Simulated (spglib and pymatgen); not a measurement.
LaZnPd in Pnma

Space group Pnma (No. 62); a = 7.272 Å, b = 4.442 Å, c = 8.212 Å, α = β = γ = 90.00°

```
atom  site  symmetry       x       y       z
----  ----  --------  ------  ------  ------
La      4c       .m.  0.0323  0.2500  0.3044
Zn      4c       .m.  0.1538  0.2500  0.9294
Pd      4c       .m.  0.2286  0.7500  0.1068
```

The cell is strained by -2 % along [010]; perpendicular directions and fractional coordinates are kept.

Problem. What space group results, and how do the sites split?

Solution. Orthorhombic, point group mmm (order 8, from 8), Pearson symbol oP12. (No energy is implied.) Sites in one of the equivalent settings:

Space group Pnma (No. 62); a = 7.272 Å, b = 4.354 Å, c = 8.212 Å, α = β = γ = 90.00°

```
atom  site  symmetry       x       y       z
----  ----  --------  ------  ------  ------
La      4c       .m.  0.0323  0.2500  0.3044
Zn      4c       .m.  0.1538  0.2500  0.9294
Pd      4c       .m.  0.2286  0.7500  0.1068
```

Structure: Materials Project mp-1102763, relaxed with DFT. By spglib and pymatgen, symprec 0.01 Å.
